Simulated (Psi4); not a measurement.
Psi4 input (wB97X-D/6-31G*):

```
memory 1500 MB

molecule {
1 2
Be   -1.08798700   -0.64175900    0.00467500
Be    1.09965000   -0.62090800    0.02888200
Be   -0.01166300    1.26266800   -0.03355700
symmetry c1
no_reorient
no_com
}

set {
  basis 6-31G*
  reference uks
  scf_type pk
  dft_radial_points 99
  dft_spherical_points 590
  e_convergence 1e-8
  d_convergence 1e-7
  maxiter 150
}

e = energy('wb97x-d')
print_out(f'\nFINAL {e:.10f} DIPOLE {variable("CURRENT DIPOLE")[0]:.6f} {variable("CURRENT DIPOLE")[1]:.6f} {variable("CURRENT DIPOLE")[2]:.6f}\n')
```

Output:

```
   => Loading Basis Set <=

    Name: 6-31G*
    Role: ORBITAL
    Keyword: BASIS
    atoms 1-3 entry BE         line    77 file 6-31gs.gbs

   => WB97X-D: Empirical Dispersion <=

    Chai and Head-Gordon Dispersion Correction
    Chai, J.-D.; Head-Gordon, M. (2010), J. Chem. Phys., 132: 6615-6620

        s6 =       1.000000

         ---------------------------------------------------------
                                   SCF
               by Justin Turney, Rob Parrish, Andy Simmonett
                          and Daniel G. A. Smith
                              UKS Reference
         ---------------------------------------------------------

  ==> Geometry <==

    Molecular point group: c1
    Full point group: C1

    Geometry (in Angstrom), charge = 1, multiplicity = 2:

       Center              X                  Y                   Z               Mass
    ------------   -----------------  -----------------  -----------------  -----------------
         BE          -1.087987000000    -0.641759000000     0.004675000000     9.012183065000
         BE           1.099650000000    -0.620908000000     0.028882000000     9.012183065000
         BE          -0.011663000000     1.262668000000    -0.033557000000     9.012183065000

  Running in c1 symmetry.

  Rotational constants: A =      0.78154  B =      0.78154  C =      0.39077 [cm^-1]
  Rotational constants: A =  23430.10817  B =  23430.08768  C =  11715.04896 [MHz]
  Nuclear repulsion =   11.609695441964559

  Charge       = 1
  Multiplicity = 2
  Electrons    = 11
  Nalpha       = 6
  Nbeta        = 5

  ==> Algorithm <==

  SCF Algorithm Type is PK.
  DIIS enabled.
  MOM disabled.
  Fractional occupation disabled.
  Guess Type is SAD.
  Energy threshold   = 1.00e-08
  Density threshold  = 1.00e-07
  Integral threshold = 1.00e-12

  ==> Primary Basis <==

  Basis Set: 6-31G*
    Blend: 6-31G*
    Number of shells: 18
    Number of basis functions: 45
    Number of Cartesian functions: 45
    Spherical Harmonics?: false
    Max angular momentum: 2

  ==> DFT Potential <==

   => LibXC <=

    Version 7.1.2
    S. Lehtola, C. Steigemann, M. J. T. Oliveira, and M. A. L. Marques,  SoftwareX 7, 1–5 (2018) (10.1016/j.softx.2017.11.002)

   => Composite Functional: WB97X-D <=

    wB97X-D Hyb-GGA Exchange-Correlation Functional

    J.-D. Chai and M. Head-Gordon,  Phys. Chem. Chem. Phys. 10, 6615–6620 (2008) (10.1039/B810189B)

    Deriv               =              1
    GGA                 =           TRUE
    Meta                =          FALSE

    Exchange Hybrid     =           TRUE
    MP2 Hybrid          =          FALSE

   => Exchange-Correlation Functionals <=

    1.0000   wB97X-D range-separated functional

   => Exact (HF) Exchange <=

    0.7780            HF,LR [omega = 0.2000]
    0.2220               HF

   => LibXC Density Thresholds  <==

    XC_HYB_GGA_XC_WB97X_D:  1.00E-14

   => Molecular Quadrature <=

    Radial Scheme          =       TREUTLER
    Pruning Scheme         =           NONE
    Nuclear Scheme         =       TREUTLER

    Blocking Scheme        =         OCTREE
    BS radius alpha        =              1
    Pruning alpha          =              1
    Radial Points          =             99
    Spherical Points       =            590
    Total Points           =         162414
    Total Blocks           =           1282
    Max Points             =            256
    Max Functions          =             45
    Weights Tolerance      =       1.00E-15

  ==> Integral Setup <==

  Using in-core PK algorithm.
   Calculation information:
      Number of atoms:                   3
      Number of AO shells:              18
      Number of primitives:             45
      Number of atomic orbitals:        45
      Number of basis functions:        45

      Integral cutoff                 1.00e-12
      Number of threads:                 1

  Performing in-core PK
  Using 1608390 doubles for integral storage.
  We computed 14706 shell quartets total.
  Whereas there are 14706 unique shell quartets.

  Computing range-separated integrals for PK
  We computed 14706 wK shell quartets total.
  Whereas there are 14706 wK unique shell quartets.

  ==> DiskJK: Disk-Based J/K Matrices <==

    J tasked:                  Yes
    K tasked:                  Yes
    wK tasked:                 Yes
    Omega:               2.000E-01
    Schwarz Cutoff:          1E-12


  Cached 100.0% of DFT collocation blocks in 0.201 [GiB].

  Minimum eigenvalue in the overlap matrix is 7.5866435996E-03.
  Reciprocal condition number of the overlap matrix is 1.1731311792E-03.
    Using symmetric orthogonalization.

  ==> Pre-Iterations <==

  SCF Guess: Superposition of Atomic Densities via on-the-fly atomic UHF (no occupation information).

   -------------------------
    Irrep   Nso     Nmo
   -------------------------
     A         45      45
   -------------------------
    Total      45      45
   -------------------------

  ==> Iterations <==

                        Total Energy        Delta E     RMS |[F,P]|

   @UKS iter SAD:   -43.34776614702078   -4.33478e+01   0.00000e+00
   @UKS iter   1:   -43.75139641088017   -4.03630e-01   2.11222e-03 DIIS/ADIIS
   @UKS iter   2:   -43.76484256812017   -1.34462e-02   6.45159e-04 DIIS/ADIIS
   @UKS iter   3:   -43.76652462818407   -1.68206e-03   2.57073e-04 DIIS/ADIIS
   @UKS iter   4:   -43.76696940556668   -4.44777e-04   9.47945e-05 DIIS
   @UKS iter   5:   -43.76704948818622   -8.00826e-05   5.06068e-05 DIIS
   @UKS iter   6:   -43.76709601976267   -4.65316e-05   4.38474e-05 DIIS
   @UKS iter   7:   -43.76714047029071   -4.44505e-05   4.28990e-05 DIIS
   @UKS iter   8:   -43.76719332039724   -5.28501e-05   4.23349e-05 DIIS
   @UKS iter   9:   -43.76732518600360   -1.31866e-04   3.99139e-05 DIIS
   @UKS iter  10:   -43.76751097742843   -1.85791e-04   3.39880e-05 DIIS
   @UKS iter  11:   -43.76741692391048    9.40535e-05   4.93982e-05 DIIS
   @UKS iter  12:   -43.76751211731739   -9.51934e-05   9.87702e-05 DIIS
   @UKS iter  13:   -43.76760063579565   -8.85185e-05   4.61841e-05 DIIS
   @UKS iter  14:   -43.76759573912737    4.89667e-06   2.51495e-05 DIIS
   @UKS iter  15:   -43.76760361483498   -7.87571e-06   2.25050e-05 DIIS
   @UKS iter  16:   -43.76760770954859   -4.09471e-06   2.10569e-05 DIIS
   @UKS iter  17:   -43.76761916779978   -1.14583e-05   9.06501e-06 DIIS
   @UKS iter  18:   -43.76762035543588   -1.18764e-06   1.08755e-05 DIIS
   @UKS iter  19:   -43.76762256393880   -2.20850e-06   6.33478e-06 DIIS
   @UKS iter  20:   -43.76762465599565   -2.09206e-06   4.89015e-06 DIIS
   @UKS iter  21:   -43.76762677633508   -2.12034e-06   3.20603e-06 DIIS
   @UKS iter  22:   -43.76762958768172   -2.81135e-06   2.08251e-06 DIIS
   @UKS iter  23:   -43.76763020238573   -6.14704e-07   1.01374e-06 DIIS
   @UKS iter  24:   -43.76763038577931   -1.83394e-07   5.08971e-07 DIIS
   @UKS iter  25:   -43.76763040243181   -1.66525e-08   2.45947e-07 DIIS
   @UKS iter  26:   -43.76763040368724   -1.25544e-09   1.46948e-07 DIIS
   @UKS iter  27:   -43.76763040439118   -7.03942e-10   9.21564e-08 DIIS
  Energy and wave function converged.

  ==> Post-Iterations <==

   Electrons on quadrature grid:
      Nalpha   =    6.0000000713 ; deviation = 7.128e-08
      Nbeta    =    5.0000000741 ; deviation = 7.411e-08
      Ntotal   =   11.0000001454 ; deviation = 1.454e-07

   @Spin Contamination Metric:   1.089487222E-01
   @S^2 Expected:                7.500000000E-01
   @S^2 Observed:                8.589487222E-01
   @S   Expected:                5.000000000E-01
   @S   Observed:                5.000000000E-01

    Orbital Energies [Eh]
    ---------------------

    Alpha Occupied:

       1A     -4.419033     2A     -4.418861     3A     -4.390504
       4A     -0.671678     5A     -0.494882     6A     -0.464370

    Alpha Virtual:

       7A     -0.238390     8A     -0.222384     9A     -0.195884
      10A     -0.183506    11A     -0.114577    12A     -0.100819
      13A     -0.020124    14A      0.018443    15A      0.023568
      16A      0.142383    17A      0.169131    18A      0.170898
      19A      0.172032    20A      0.206328    21A      0.216081
      22A      0.223209    23A      0.230585    24A      0.241226
      25A      0.265301    26A      0.458982    27A      0.460774
      28A      0.536377    29A      0.550270    30A      0.624533
      31A      0.625162    32A      0.738464    33A      0.738558
      34A      0.850960    35A      0.877784    36A      0.907997
      37A      0.915718    38A      0.984222    39A      0.994731
      40A      1.190035    41A      1.195829    42A      1.283941
      43A      2.429361    44A      2.564713    45A      2.587231

    Beta Occupied:

       1A     -4.414967     2A     -4.414786     3A     -4.391255
       4A     -0.641405     5A     -0.453356

    Beta Virtual:

       6A     -0.279729     7A     -0.231716     8A     -0.216690
       9A     -0.182789    10A     -0.166856    11A     -0.104915
      12A     -0.101883    13A     -0.011981    14A      0.025852
      15A      0.029765    16A      0.143668    17A      0.176041
      18A      0.182991    19A      0.185065    20A      0.206798
      21A      0.228882    22A      0.229912    23A      0.242523
      24A      0.249158    25A      0.286496    26A      0.463596
      27A      0.466465    28A      0.552292    29A      0.563088
      30A      0.640940    31A      0.646256    32A      0.745932
      33A      0.758298    34A      0.857910    35A      0.895564
      36A      0.929383    37A      0.936961    38A      0.993663
      39A      0.999778    40A      1.196611    41A      1.197950
      42A      1.294933    43A      2.450408    44A      2.595139
      45A      2.595827

    Final Occupation by Irrep:
              A
    DOCC [     5 ]
    SOCC [     1 ]
    NA   [     6 ]
    NB   [     5 ]

  @UKS Final Energy:   -43.76763040439118

   => Energetics <=

    Nuclear Repulsion Energy =             11.6096954419645595
    One-Electron Energy =                 -77.7322057161287177
    Two-Electron Energy =                  27.9296127294395511
    DFT Exchange-Correlation Energy =      -5.5745986964970200
    Empirical Dispersion Energy =          -0.0001341631695607
    VV10 Nonlocal Energy =                  0.0000000000000000
    Total Energy =                        -43.7676304043911841

  UHF NO Occupations:
  HONO-2 :    4  A 1.9948069
  HONO-1 :    5  A 1.9494300
  HONO-0 :    6  A 1.0000000
  LUNO+0 :    7  A 0.0505700
  LUNO+1 :    8  A 0.0051931
  LUNO+2 :    9  A 0.0000015
  LUNO+3 :   10  A 0.0000012

Computation Completed

Properties will be evaluated at   0.000000,   0.000000,   0.000000 [a0]

Properties computed using the SCF density matrix

 Multipole Moments:

 ------------------------------------------------------------------------------------
     Multipole            Electronic (a.u.)      Nuclear  (a.u.)        Total (a.u.)
 ------------------------------------------------------------------------------------

 L = 1.  Multiply by 2.5417464519 to convert [e a0] to [Debye]
 Dipole X            :          0.0037440           -0.0000000            0.0037440
 Dipole Y            :          0.0021687            0.0000076            0.0021763
 Dipole Z            :         -0.0000152            0.0000000           -0.0000152
 Magnitude           :                                                    0.0043306

 ------------------------------------------------------------------------------------

FINAL -43.7676304044 DIPOLE 0.003744 0.002176 -0.000015

*** Psi4 exiting successfully. Buy a developer a beer!
```

The dipole moment of an ion depends on the origin.

The geometry given is a B3LYP-D3(BJ)/def2-TZVP minimum of the species of charge 0 and multiplicity 1, not of this state.

The determinant is spin-contaminated: <S^2> is 0.86 against 0.75 for a pure state.
